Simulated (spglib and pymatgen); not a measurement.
The cell below is in an arbitrary setting: basis, origin, orientation and order of atoms are not standard.

```cif
data_FOTi
_chemical_formula_sum 'F1 O1 Ti1'
_space_group_name_H-M_alt 'P 1'
_space_group_IT_number 1
_cell_length_a 5.64564
_cell_length_b 3.93521
_cell_length_c 4.86616
_cell_angle_alpha 36.032
_cell_angle_beta 30.466
_cell_angle_gamma 45.810
loop_
_space_group_symop_operation_xyz
  'x, y, z'
loop_
_atom_site_label
_atom_site_type_symbol
_atom_site_fract_x
_atom_site_fract_y
_atom_site_fract_z
_atom_site_occupancy
F1 F 0.11540 0.73232 0.06210 1
O1 O 0.61540 0.73232 0.06210 1
Ti1 Ti 0.11540 0.23232 0.06210 1
```

What is the symmetry of this crystal? Give space group, standard cell and sites.

Tetragonal, point group 4/mmm, Pearson symbol tP3; the primitive cell holds 3 atoms. Sites, in one of the equivalent choices of origin:

Space group P4/mmm (No. 123); a = b = 2.862 Å, c = 3.935 Å, α = β = γ = 90.00°

| atom | site | symmetry | x | y | z |
|---|---|---|---|---|---|
| Ti | 1a | 4/mmm | 0.0000 | 0.0000 | 0.0000 |
| O | 1c | 4/mmm | 0.5000 | 0.5000 | 0.0000 |
| F | 1b | 4/mmm | 0.0000 | 0.0000 | 0.5000 |

The structure is the DFT-relaxed one (GGA, GGA+U or r2SCAN) of Materials Project entry mp-753657. By spglib and pymatgen, symprec 0.01 Å.
